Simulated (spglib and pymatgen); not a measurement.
**Sn: one structure**

The cell below is in an arbitrary setting: basis, origin, orientation and order of atoms are not standard.

```
Sn
1.0
    3.90669    -2.36470    -1.91833
   -5.09857    -0.53654     3.24631
    0.53975    -2.85833    -1.77199
Sn
1
Direct
  0.26059   0.18875   0.40210
```

What is the symmetry of this crystal? Give space group, standard cell and sites.

Orthorhombic, point group mmm, Pearson symbol oI2; the primitive cell holds 1 atom. Sites, in one of the equivalent choices of origin:

Space group Immm (No. 71); a = 3.4531 Å, b = 3.5511 Å, c = 4.6767 Å, α = 90.00°, β = 90.00°, γ = 90.00°

| atom | site | symmetry | x | y | z |
|---|---|---|---|---|---|
| Sn | 2a | mmm | 0.0000 | 0.0000 | 0.0000 |

Coordinates from mp-623511 of the Materials Project (computed, not measured). Worked out with spglib and pymatgen to 0.01 Å.
